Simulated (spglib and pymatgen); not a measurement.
The cell below is in an arbitrary setting: basis, origin, orientation and order of atoms are not standard.

```
RbSc5Te8
1.0
  -11.35937   -17.54715     5.14662
   -7.88235    -0.02270    -6.69735
   14.70377     7.66416     2.78412
Rb Sc Te
1 5 8
Cartesian
 -3.07346  -5.06104  -0.60376
  2.82678  -2.31004   2.09945
 -1.09135  -7.78933   3.39038
  6.54740   3.72389   0.17160
  0.48385  -1.45946  -0.61563
 -6.63077  -8.66262  -0.59189
  1.30441  -6.36657   4.22968
  8.95709   5.21290   0.96680
  0.70791   0.81614  -2.34739
  5.09334  -0.44138   2.45192
  4.13771   2.23487  -0.62359
 -3.35791  -9.65800   3.03791
 -6.85484 -10.93821   1.13987
  0.43102  -3.73281   1.26015
```

Q: Determine the space group and list the independent atoms.

A: Monoclinic, point group 2/m, Pearson symbol mS28; the primitive cell holds 14 atoms. Sites, in one of the equivalent choices of origin:

Space group C2/m (No. 12); a = 21.527 Å, b = 4.186 Å, c = 10.343 Å, α = γ = 90.00°, β = 104.42°

```json
[
 {"atom": "Rb", "site": "2a", "symmetry": "2/m", "x": "0.0000", "y": "0.0000", "z": "0.0000"},
 {"atom": "Sc", "site": "4i", "symmetry": "m", "x": "0.2950", "y": "0.5000", "z": "0.1558"},
 {"atom": "Sc", "site": "2d", "symmetry": "2/m", "x": "0.0000", "y": "0.5000", "z": "0.5000"},
 {"atom": "Sc", "site": "4i", "symmetry": "m", "x": "0.1561", "y": "0.0000", "z": "0.4764"},
 {"atom": "Te", "site": "4i", "symmetry": "m", "x": "0.0753", "y": "0.0000", "z": "0.6639"},
 {"atom": "Te", "site": "4i", "symmetry": "m", "x": "0.0846", "y": "0.5000", "z": "0.3162"},
 {"atom": "Te", "site": "4i", "symmetry": "m", "x": "0.3349", "y": "0.0000", "z": "0.0030"},
 {"atom": "Te", "site": "4i", "symmetry": "m", "x": "0.2624", "y": "0.0000", "z": "0.3421"}
]
```

Structure: Materials Project mp-13336, relaxed with DFT. By spglib and pymatgen, symprec 0.01 Å.
